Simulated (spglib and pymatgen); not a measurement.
Simulated powder pattern, Cu Kα1, λ = 1.54056 Å (kinematic, ideal powder, no thermal factors, no anomalous dispersion; the 14 strongest lines at most, above 1 %, up to 2θ = 90°):

```
2θ (°)  I/Imax (%)
------  ----------
13.77           47
18.47           24
18.77           12
20.12           31
24.09           24
25.39           22
26.15          9.8
26.71           24
28.36          100
30.14           21
33.09           22
36.01           17
39.33          9.7
41.06           19
```

Task: Which structure gives this pattern?
(A) CaBi6(PO5)4, P-1 (No. 2), a = 6.9886 Å, b = 7.7034 Å, c = 9.3190 Å, α = 107.08°, β = 93.52°, γ = 112.48°
(B) Co2PHO5, Pnnm (No. 58), a = 8.1648 Å, b = 8.4059 Å, c = 6.0370 Å, α = β = γ = 90.00°
(C) MgCo(PO3)4, C2/c (No. 15), a = 11.9259 Å, b = 8.3864 Å, c = 10.0713 Å, α = γ = 90.00°, β = 118.58°
(D) CaCo(PO3)4, C2/c (No. 15), a = 12.2487 Å, b = 8.7661 Å, c = 10.2224 Å, α = γ = 90.00°, β = 117.97°

Result: D, CaCo(PO3)4, C2/c (No. 15), a = 12.2487 Å, b = 8.7661 Å, c = 10.2224 Å, α = γ = 90.00°, β = 117.97°

Other candidates: CaBi6(PO5)4, DFT-relaxed, Materials Project mp-556615; MgCo(PO3)4, DFT-relaxed, Materials Project mp-1045773; Co2PHO5, DFT-relaxed, Materials Project mp-505217.

Structure: Materials Project mp-1045787, relaxed with DFT. By spglib and pymatgen, symprec 0.01 Å.
